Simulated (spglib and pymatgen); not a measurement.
A powder of Er$_{4}$CdIr is cubic.

Simulated powder pattern, Mo Kα, λ = 0.71073 Å (kinematic, ideal powder, no thermal factors, no anomalous dispersion; the 18 strongest lines at most, above 1 %, up to 2θ = 45°):

```csv
2θ (°),I/Imax (%)
5.26,10
13.26,17
14.91,41
15.82,100
17.23,39
18.03,9.9
21.80,7.9
23.47,12
25.04,6.9
25.97,47
26.51,17
30.55,15
31.33,9.2
31.79,16
37.05,9.2
37.45,15
38.11,17
43.98,6.3
```

Q: Assign Miller indices and find the cell.

A: Centring F, a = 13.420 Å, b = 13.420 Å, c = 13.420 Å, α = 90.00°, β = 90.00°, γ = 90.00°. Lines: 5.26° (111), 13.26° (331), 14.91° (422), 15.82° (511)+(333), 17.23° (440), 18.03° (531), 21.80° (551)+(711), 23.47° (731)+(553), 25.04° (733), 25.97° (660)+(822), 26.51° (555)+(751), 30.55° (933)+(755), 31.33° (10 2 0)+(862), 31.79° (951)+(773), 37.05° (884)+(12 0 0), 37.45° (11 5 1)+(777), 38.11° (10 6 4)+(12 2 2), 43.98° (10 10 0)+(14 2 0). The structure behind the pattern has space group F-43m (No. 216); the lines alone need not fix it.

Structure: Materials Project mp-1212909, relaxed with DFT. Worked out with spglib and pymatgen to 0.01 Å.
